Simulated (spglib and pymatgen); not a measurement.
Space group C2/m (No. 12); a = 12.8023 Å, b = 3.2270 Å, c = 6.0422 Å, α = γ = 90.00°, β = 114.32°

```json
[
 {"atom": "V", "site": "2a", "symmetry": "2/m", "x": "0.0000", "y": "0.0000", "z": "0.0000"},
 {"atom": "Mo", "site": "4i", "symmetry": "m", "x": "0.2585", "y": "0.0000", "z": "0.3155"},
 {"atom": "S", "site": "4i", "symmetry": "m", "x": "0.1048", "y": "0.0000", "z": "0.4402"},
 {"atom": "S", "site": "4i", "symmetry": "m", "x": "0.3635", "y": "0.0000", "z": "0.0275"}
]
```

Q: List the strongest reflections for Fe Kα radiation (λ = 1.93735 Å).

A: Simulated powder pattern, Fe Kα, λ = 1.93735 Å (kinematic, ideal powder, no thermal factors, no anomalous dispersion; the 30 strongest lines at most, above 1 %, up to 2θ = 90°):

| 2θ (°) | d (Å) | I/Imax (%) | hkl |
|---|---|---|---|
| 19.12 | 5.833 | 100 | (200) |
| 21.40 | 5.218 | 40 | (-2 0 1) |
| 33.40 | 3.370 | 17 | (201) |
| 36.29 | 3.110 | 5.6 | (110) |
| 37.49 | 3.015 | 19 | (-2 0 2) |
| 38.80 | 2.916 | 13 | (400) |
| 39.81 | 2.845 | 48 | (-1 1 1) |
| 43.59 | 2.609 | 35 | (-4 0 2) |
| 43.94 | 2.589 | 76 | (111) |
| 45.92 | 2.483 | 15 | (310) |
| 52.66 | 2.184 | 7.8 | (-1 1 2) |
| 53.06 | 2.169 | 21 | (202) |
| 53.67 | 2.146 | 23 | (-3 1 2) |
| 54.12 | 2.129 | 6.0 | (-6 0 1) |
| 55.84 | 2.069 | 46 | (311) |
| 56.99 | 2.030 | 22 | (-6 0 2) |
| 57.76 | 2.006 | 59 | (-5 1 1) |
| 57.85 | 2.003 | 4.2 | (-2 0 3) |
| 59.27 | 1.959 | 14 | (-4 0 3) |
| 59.32 | 1.957 | 24 | (112) |
| 59.76 | 1.944 | 6.4 | (600) |
| 63.71 | 1.835 | 15 | (003) |
| 69.20 | 1.706 | 25 | (-3 1 3) |
| 72.71 | 1.634 | 9.8 | (601) |
| 73.79 | 1.613 | 20 | (020) |
| 75.48 | 1.583 | 14 | (-7 1 1) |
| 75.92 | 1.575 | 4.5 | (203) |
| 77.06 | 1.555 | 5.2 | (220) |
| 83.25 | 1.458 | 11 | (800) |
| 89.80 | 1.372 | 9.7 | (-4 2 2) |

Structure: Materials Project mp-555370, relaxed with DFT. Analysis: spglib and pymatgen, 0.01 Å.
